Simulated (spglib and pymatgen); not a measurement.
Space group Amm2 (No. 38); a = 8.7004 Å, b = 5.2623 Å, c = 9.1642 Å, α = β = γ = 90.00°

```
atom  site  symmetry       x       y       z
----  ----  --------  ------  ------  ------
Hf      4c       .m.  0.1859  0.0000  0.6654
Hf      4c       .m.  0.3150  0.0000  0.3294
Al      4c       .m.  0.2490  0.0000  0.0039
Al      4d       m..  0.0000  0.2448  0.4144
Mo      2a       mm2  0.0000  0.0000  0.1693
Mo      4e       m..  0.5000  0.2576  0.0870
Mo      2b       mm2  0.5000  0.5000  0.3307
```

Question: Decompose the zone-centre vibrations into irreducible representations and say which are IR or Raman active.

Answer: Point group mm2, 12 atoms in the primitive cell, 36 modes. Γ = 12A1 + 5A2 + 10B1 + 9B2. Acoustic: A1 + B1 + B2. IR active: 11A1 + 9B1 + 8B2. Raman active: 11A1 + 5A2 + 9B1 + 8B2. Silent: none. (Labels as in phonopy's character tables, standard setting.)

Structure: Materials Project mp-1224402, relaxed with DFT. Analysis: spglib and pymatgen, 0.01 Å.
